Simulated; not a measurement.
Consider the optical edge of Tl2PbBrF5 (vacancy-ordered double perovskite-derived) (I4mm).

```xyz
9
Lattice="-3.4838 3.4838 4.2751 3.4838 -3.4838 4.2751 3.4838 3.4838 -4.2751" Properties=species:S:1:pos:R:3 pbc="T T T"
Tl    0.0000    3.4838    1.9218
Tl    3.4838    0.0000    1.9218
Pb    0.0000    0.0000   -0.0106
F     1.9798    1.9798    4.2485
F    -1.9798    1.9798    4.2485
F     1.9798   -1.9798    4.2485
F     1.5040    1.5040   -0.0266
Br    0.0000    0.0000    2.6367
F     0.0000    0.0000    6.4618
```

The structure was relaxed with PBE-D3(BJ). The runs that relaxed it are not among those shown. Spin-orbit coupling is left out unless a run names it.

A Bethe-Salpeter run (PBE orbitals; 4×4×4 mesh, bands v19 to c6, scissors 2.319 eV, screening to 150 eV, broadening 0.1 eV) has a direct gap of 4.66 eV among its transition levels and RPA ε∞ of 2.97 and 3.00.

Q: Predict the lowest singlet and triplet excitons.

The lowest singlet lies at 3.127 eV, 1.535 eV below the direct gap of 4.662 eV and is weakly allowed. The lowest triplet lies 288 meV below the lowest singlet; electron-hole exchange lifts the singlet. Averaged over the axes and within the window, the tallest peak of ε₂ lies at 8.2 eV without the electron-hole interaction and at 6.0 eV with it (not always the same feature), and its height goes from 5.8 to 6.7; the share of the area under ε₂ that lies below the direct gap goes from 1 % (broadening alone) to 10 %. One cell of this mesh carries a screened Coulomb term of about 0.58 eV (Madelung constant of a cube times e² over ε∞ and the supercell's size, a rough estimate for this lattice), and the binding is 2.7 times that, so the term does not set it; only a second mesh can show it settled.

Limits: static screening, a rigid shift from a G0W0 run not at the basis limit; no spin-orbit coupling.

Measured cost: 53 s on 1 × NVIDIA H100 80GB HBM3 (shared by up to 6 runs) with 2 threads of AMD EPYC 7R13 (Zen 3), shared host (G0W0 and BSE, PBE, Tl2PbBrF5, 9 atoms, k-mesh 4×4×4, cutoff 420 eV, 337 empty bands, screening cutoff 150 eV, plasmon pole).

[Paths, hosts, dates, memory and timing lines, banners, echoed tables and standing remarks are left out of the program output.]

[Logs are printed without paths, hosts, clocks, repeated set-up lines and the standing remarks that a program may print on its own settings, such as how far it seeks lower states.]

[Runs of the session that timed out or met a known fault of the program may be left out.]

[Cells called generated may have been cut or substituted from an entry of the Crystallography Open Database or the Materials Project.]

[Hosts, paths, dates, database ids (printed as entryN), source tags and the programs' standing remarks are cut or masked in the printed files.]
